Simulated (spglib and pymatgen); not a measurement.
## KSb₄F₁₃ structure problem

```yaml
crystal:
  lattice:
    - [-4.71127, 4.71127, 3.16915]
    - [4.71127, -4.71127, 3.16915]
    - [4.71127, 4.71127, -3.16915]
  atoms:
    - { symbol: K, position: [0.50000, 0.50000, 0.00000] }
    - { symbol: Sb, position: [0.30029, 0.02690, 0.32307] }
    - { symbol: Sb, position: [0.02278, 0.69971, 0.72661] }
    - { symbol: Sb, position: [0.70383, 0.97722, 0.67693] }
    - { symbol: Sb, position: [0.97310, 0.29617, 0.27339] }
    - { symbol: F, position: [0.87142, 0.00265, 0.33065] }
    - { symbol: F, position: [0.45923, 0.12858, 0.13123] }
    - { symbol: F, position: [0.67200, 0.54077, 0.66935] }
    - { symbol: F, position: [0.99735, 0.32800, 0.86877] }
    - { symbol: F, position: [0.08733, 0.01412, 0.77701] }
    - { symbol: F, position: [0.68968, 0.91267, 0.92679] }
    - { symbol: F, position: [0.23711, 0.31032, 0.22299] }
    - { symbol: F, position: [0.98588, 0.76289, 0.07321] }
    - { symbol: F, position: [0.75000, 0.25000, 0.50000] }
    - { symbol: F, position: [0.96317, 0.68015, 0.44680] }
    - { symbol: F, position: [0.48363, 0.03683, 0.71698] }
    - { symbol: F, position: [0.23335, 0.51637, 0.55320] }
    - { symbol: F, position: [0.31985, 0.76665, 0.28302] }
```

Convert this structure to an XYZ file.


```xyz
18
Lattice="-4.7113 4.7113 3.1692 4.7113 -4.7113 3.1692 4.7113 4.7113 -3.1692" Properties=species:S:1:pos:R:3 pbc="T T T"
K      0.0000     0.0000     3.1692
Sb     0.2341     2.8101     0.0131
Sb     6.6125     0.2341    -0.0131
Sb     4.4772     1.9012     3.1822
Sb    -1.9012     4.4772     3.1561
F     -2.5352     5.6508     1.7222
F     -0.9395     2.1760     1.4470
F      2.5352     3.7717     1.7222
F      0.9395     7.2465     1.4470
F      3.3158     4.0056    -2.1410
F      5.4169     3.3158     2.1410
F      1.3955     0.7057     1.0282
F     -0.7057     1.3955     5.3101
F      0.0000     4.7113     1.5846
F      0.7716     3.4384     3.7920
F      1.2729     5.4829    -0.6228
F      3.9397     1.2729     0.6228
F      3.4384    -0.7716     2.5464
```

Structure: Materials Project mp-27211, relaxed with DFT. By spglib and pymatgen, symprec 0.01 Å.
